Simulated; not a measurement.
Related cells compared by their work function (top / bottom face where they differ).

Cell A: a slab of composition Rh4, 4 atoms, oblique cell of 2.68 × 2.70 Å (6.3 Å²), symmetry C2/m, 6.6 Å thick under 16 Å of vacuum, in-plane vectors held at the given values, so it may be strained; planes from bottom to top: Rh × 4; a model cell; spin state with PBE: run without spin, k-point mesh 20×19×1.
```
CELL_PARAMETERS angstrom
      2.68240     0.00000     0.00000
      1.34120     2.34710     0.00000
      0.00000     0.00000    22.59213
ATOMIC_POSITIONS crystal
  Rh 0.16845 0.66307 0.35495
  Rh 0.50074 0.99866 0.45164
  Rh 0.83259 0.33467 0.54836
  Rh 0.16488 0.67027 0.64505
```

Cell B: a slab of TiN (rock salt, Fm-3m) cut along (100), 8 atoms, square cell of 3.00 Å (9.0 Å²), symmetry P4/nmm, 6.5 Å thick under 16 Å of vacuum, in-plane vectors held at the crystal's; planes from bottom to top: TiN × 4; all atoms within 0.5 Å of the crystal's sites, so no reconstruction; partly filled levels (a metallic host or states in the gap) with PBE; spin state with PBE: run without spin, k-point mesh 10×10×1.
```yaml
crystal:
  lattice:
    - [3.00310, 0.00000, 0.00000]
    - [0.00000, 3.00310, 0.00000]
    - [0.00000, 0.00000, 22.37055]
  atoms:
    - { symbol: Ti, position: [0.00000, 0.00000, 0.36309] }
    - { symbol: N, position: [0.50000, 0.50000, 0.35565] }
    - { symbol: Ti, position: [0.50000, 0.50000, 0.45386] }
    - { symbol: N, position: [0.00000, 0.00000, 0.45153] }
    - { symbol: Ti, position: [0.00000, 0.00000, 0.54614] }
    - { symbol: N, position: [0.50000, 0.50000, 0.54847] }
    - { symbol: Ti, position: [0.50000, 0.50000, 0.63691] }
    - { symbol: N, position: [0.00000, 0.00000, 0.64435] }
```

Plane-wave PAW calculations with the program, its default PAW set, cutoff 420 eV, 500 eV for r2SCAN. The structures are at rest with PBE, within the held lattices; other levels are single points on them. Neutral cells; Fermi-Dirac smearing of at most 0.10 eV in the solids, energies taken to zero width. The lattices are those relaxed with PBE or held as stated, so at other levels the solids can be strained, which adds to the spread. The structures are the rest points that the relaxations reached, not proven lowest. The d electrons get no Hubbard U. No correction for cell size. Spin-orbit coupling is left out. A dispersion term ran beside these levels; it doesn't touch the electrons. Vacuum level less Fermi level; the slabs are metallic.

Q: Predict the work function (top / bottom face where they differ) (eV) of each cell with r2SCAN.

A: 
| system | r2SCAN |
|---|---|
| A | 5.16 |
| B | 2.69 |

With r2SCAN the top face's value of A exceeds that of B by 2.47 eV.

Q: How do the other levels compare?

A: 
```
system   PBE
------  ----
A       5.17
B       2.78
```

With PBE the top face's value of A exceeds that of B by 2.39 eV.
